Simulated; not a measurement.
Someone proposes this structure and relaxes it. Al(iBu)3, multiplicity 3.

```xyz
40

Al     0.1952     0.2872     0.0884
C      0.5855     0.1008    -1.8255
C      2.0316     0.4053    -2.1392
C      2.9515    -0.6616    -1.5455
C      2.4879     1.7303    -1.6130
H      0.0023     0.8309    -2.4276
H      0.3450    -0.8836    -2.2644
H      2.2464     0.4144    -3.2268
H      2.8328    -0.6803    -0.4076
H      4.0265    -0.4682    -1.6992
H      2.7325    -1.6641    -1.9330
H      2.3207     1.7766    -0.4956
H      1.8194     2.5159    -2.0372
H      3.5064     1.9768    -1.8389
C      0.4824    -1.0399     1.5531
C     -0.0604    -2.4891     1.3673
C      0.6930    -3.1827     0.2615
C     -1.5518    -2.3813     1.0929
H      0.0267    -0.6306     2.5190
H      1.5444    -1.1351     1.8565
H      0.0340    -3.0478     2.3262
H      0.5885    -2.6248    -0.6640
H      0.3156    -4.1905     0.1180
H      1.7907    -3.2586     0.5278
H     -1.6723    -1.7926     0.1696
H     -2.1125    -1.9584     1.9153
H     -1.9393    -3.4222     0.8430
C     -0.4853     2.1529     0.6813
C     -1.9482     2.3117     0.7778
C     -2.5215     1.4175     1.9122
C     -2.6521     1.8839    -0.5535
H     -0.1167     2.8604    -0.0308
H      0.0369     2.4577     1.6210
H     -2.2489     3.3616     0.9850
H     -2.2552     0.4130     1.7419
H     -3.6099     1.5321     2.0330
H     -2.0397     1.7530     2.8643
H     -2.3721     0.8527    -0.7479
H     -2.3329     2.5387    -1.3248
H     -3.6773     1.9384    -0.4809
```
Charge 0, spin multiplicity 3.

Q: Does this structure survive relaxation with PBE0/def2-SVP, unrestricted, and what comes out?

A: After 20 energy evaluations the energy has fallen by 217.7 kJ/mol and it ends as a complex of C8H18Al + C4H9 (closest contact H19···H33 2.4 Å). Against the intended bonding: No longer counted as bonds: Al1–C28 (2.07 → 2.61 Å). The end point (C1): minimum of the loosely bound pieces.

Final geometry:
```xyz
40

Al    -0.3354    -0.3008    -0.5979
C      0.7828     0.3054    -2.1611
C      2.2968     0.5432    -2.0590
C      3.0572    -0.7448    -1.7578
C      2.6532     1.6350    -1.0554
H      0.2846     1.2070    -2.5660
H      0.5884    -0.4710    -2.9271
H      2.6466     0.8942    -3.0502
H      2.7891    -1.1454    -0.7663
H      4.1466    -0.5797    -1.7633
H      2.8333    -1.5255    -2.5020
H      2.3581     1.3463    -0.0320
H      2.1486     2.5852    -1.2942
H      3.7373     1.8315    -1.0420
C      0.3833    -0.9630     1.1752
C      0.0992    -2.4404     1.4824
C      0.6157    -3.3566     0.3768
C     -1.3827    -2.6870     1.7480
H     -0.0122    -0.3364     1.9940
H      1.4752    -0.7812     1.1587
H      0.6445    -2.7083     2.4089
H      0.0910    -3.1563    -0.5769
H      0.4526    -4.4193     0.6179
H      1.6934    -3.2133     0.2000
H     -1.9864    -2.4374     0.8575
H     -1.7494    -2.0671     2.5818
H     -1.5775    -3.7415     2.0020
C     -0.6652     2.1046     0.3668
C     -2.1017     2.3475     0.6874
C     -2.6412     1.4123     1.7685
C     -2.9914     2.3693    -0.5540
H     -0.2451     2.5492    -0.5416
H      0.0406     1.9473     1.1899
H     -2.1131     3.3767     1.1161
H     -2.6718     0.3722     1.4051
H     -3.6637     1.6991     2.0568
H     -2.0147     1.4357     2.6736
H     -3.0281     1.3720    -1.0229
H     -2.6184     3.0829    -1.3049
H     -4.0205     2.6590    -0.2931
```

At this level the state lies 288.9 kJ/mol above the end found at multiplicity 1. At the end point <S²> = 2.00. Which piece holds the spin is not read from the run. Distances between the pieces and their soft modes are only loosely converged. Bonds are judged by distance (1.2 times the sum of covalent radii, 1.32 for bridging hydrogen, 1.5 where pieces are held stiffly; atoms across a flat four-ring of two O, N, S or halogen bridges, and doubly bridged s-block atoms, are not joined).
